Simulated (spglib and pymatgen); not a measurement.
**Eu₄Sb₂O in I4/mmm**

Space group I4/mmm (No. 139); a = 4.8838 Å, b = 4.8838 Å, c = 16.9641 Å, α = 90.00°, β = 90.00°, γ = 90.00°

```tsv
atom	site	symmetry	x	y	z
Eu	4c	mmm.	0.0000	0.5000	0.0000
Eu	4e	4mm	0.0000	0.0000	0.1682
Sb	4e	4mm	0.0000	0.0000	0.3622
O	2a	4/mmm	0.0000	0.0000	0.0000
```

Problem. How many optical modes are there at Γ, of which symmetry, and which show in IR and Raman spectra?

Solution. Point group 4/mmm, 7 atoms in the primitive cell, 21 modes. Γ = 2A1g + 2Eg + 4A2u + B2u + 5Eu. Acoustic: A2u + Eu. IR active: 3A2u + 4Eu. Raman active: 2A1g + 2Eg. Silent: B2u. (Labels as in phonopy's character tables, standard setting.)

Structure: Materials Project mp-1078192, relaxed with DFT. Analysis: spglib and pymatgen, 0.01 Å.
